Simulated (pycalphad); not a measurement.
## Phase fractions of Sn-1.853Al (wt.%)

CALPHAD calculation (pycalphad, COST 507 light-alloy database (1999)), 1 atm. The data set is of 1999 and partly superseded. Phase fractions are per mole of atoms.

```tsv
T (°C)	LIQUID	FCC_A1	BCT_A5
357	1.000	-	-
337	0.988	0.012	-
317	…	…	-
297	0.965	0.035	-
277	0.957	0.043	-
257	0.950	0.050	-
237	0.944	0.056	-
217	-	0.069	0.931
197	-	0.071	0.929
177	-	0.072	0.928
157	-	…	…
137	-	0.074	0.926
117	-	0.075	0.925
97	-	0.076	0.924
77	-	0.076	0.924
57	-	0.076	0.924
37	-	0.076	0.924
```

Task: Some entries are withheld; supply them.

Result: 
- 317, LIQUID: 0.975
- 317, FCC_A1: 0.025
- 157, FCC_A1: 0.073
- 157, BCT_A5: 0.927

FCC_A1 is fcc; BCT_A5 is bct (Sn).
